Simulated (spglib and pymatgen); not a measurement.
```cif
data_Ce2Ru2Si2
_chemical_formula_sum 'Ce2 Si2 Ru2'
_space_group_name_H-M_alt 'P4/nmm :1'
_space_group_IT_number 129
_space_group_name_Hall 'P 4ab 2ab -1ab'
_cell_length_a 4.21531
_cell_length_b 4.21531
_cell_length_c 6.89851
_cell_angle_alpha 90.000
_cell_angle_beta 90.000
_cell_angle_gamma 90.000
loop_
_space_group_symop_operation_xyz
  'x, y, z'
  '-y+1/2, x+1/2, z'
  '-x, -y, z'
  'y+1/2, -x+1/2, z'
  'x+1/2, -y+1/2, -z'
  '-y, -x, -z'
  '-x+1/2, y+1/2, -z'
  'y, x, -z'
  '-x+1/2, -y+1/2, -z'
  'y, -x, -z'
  'x+1/2, y+1/2, -z'
  '-y, x, -z'
  '-x, y, z'
  'y+1/2, x+1/2, z'
  'x, -y, z'
  '-y+1/2, -x+1/2, z'
loop_
_atom_site_label
_atom_site_type_symbol
_atom_site_symmetry_multiplicity
_atom_site_Wyckoff_symbol
_atom_site_fract_x
_atom_site_fract_y
_atom_site_fract_z
_atom_site_occupancy
Ce1 Ce 2 c 0.00000 0.50000 0.32042 1
Si1 Si 2 c 0.50000 0.00000 0.17388 1
Ru1 Ru 2 a 0.00000 0.00000 0.00000 1
```

Decompose the zone-centre vibrations into irreducible representations and say which are IR or Raman active.

Point group 4/mmm, 6 atoms in the primitive cell, 18 modes. Γ = 2A1g + B1g + 3Eg + 3A2u + 3Eu. Acoustic: A2u + Eu. IR active: 2A2u + 2Eu. Raman active: 2A1g + B1g + 3Eg. Silent: none. (Labels as in phonopy's character tables, standard setting.)

Structure: Materials Project mp-8653, relaxed with DFT. By spglib and pymatgen, symprec 0.01 Å.
